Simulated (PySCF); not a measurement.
Gas-phase reaction: NH2 ⇌ N + 2 H

Computed with PySCF and rigid-rotor harmonic-oscillator thermochemistry at 1 bar. The comparison is the NASA 1993 polynomial table, which mixes measured and estimated data. † marks an energy on the PBE0/def2-TZVP geometry and frequencies; other levels use their own. MP2 freezes the core. Open shells (unrestricted): NH2 (multiplicity 2), N (multiplicity 4), H (multiplicity 2). MP2 isn't extrapolated to the basis-set limit. The table's entry may be an old estimate for NH2 (not checked at source).

| level | ΔH°(298 K), kJ |
|---|---|
| table | 719.5 |
| HF/def2-TZVP† | … |
| MP2/def2-TZVPP† | 681.8 |
| PBE/def2-TZVP† | … |
| PBE0/def2-SVP† | … |
| PBE0/def2-TZVP | … |
| r2SCAN/def2-TZVP† | 718.2 |
| LDA/def2-TZVP† | 818.7 |
| ωB97M-V/def2-TZVP† | 721.8 |

Task: Fill in the missing entries.

Result: 
- HF/def2-TZVP†, ΔH°(298 K), kJ: 442.6
- PBE/def2-TZVP†, ΔH°(298 K), kJ: 739.3
- PBE0/def2-SVP†, ΔH°(298 K), kJ: 705.1
- PBE0/def2-TZVP, ΔH°(298 K), kJ: 716.5
